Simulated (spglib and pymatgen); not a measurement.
```cif
data_B4Cr2Ta4
_chemical_formula_sum 'Ta4 Cr2 B4'
_space_group_name_H-M_alt 'P4/mbm'
_space_group_IT_number 127
_space_group_name_Hall '-P 4 2ab'
_cell_length_a 5.92116
_cell_length_b 5.92116
_cell_length_c 3.22659
_cell_angle_alpha 90.000
_cell_angle_beta 90.000
_cell_angle_gamma 90.000
loop_
_atom_site_label
_atom_site_type_symbol
_atom_site_symmetry_multiplicity
_atom_site_Wyckoff_symbol
_atom_site_fract_x
_atom_site_fract_y
_atom_site_fract_z
_atom_site_occupancy
Ta1 Ta 4 h 0.18086 0.31914 0.50000 1
Cr1 Cr 2 a 0.00000 0.00000 0.00000 1
B1 B 4 g 0.38916 0.11084 0.00000 1
```

Q: What layers does a cut along (001) meet, and what is the surface unit cell?

A: Surface mesh 5.921 Å × 5.921 Å, angle 90.0°, area 35.06 Å². The stacking repeats (up to a lateral shift) every 3.227 Å. Layers (atoms within 0.1 Å grouped), per mesh:

```tsv
layer	height (Å)	atoms	gap to next (Å)
1	0.00	Ta4	1.61
2	1.61	B4 Cr2	1.61
```

The structure is the DFT-relaxed one (GGA, GGA+U or r2SCAN) of Materials Project entry mp-1080757. By spglib and pymatgen, symprec 0.01 Å.
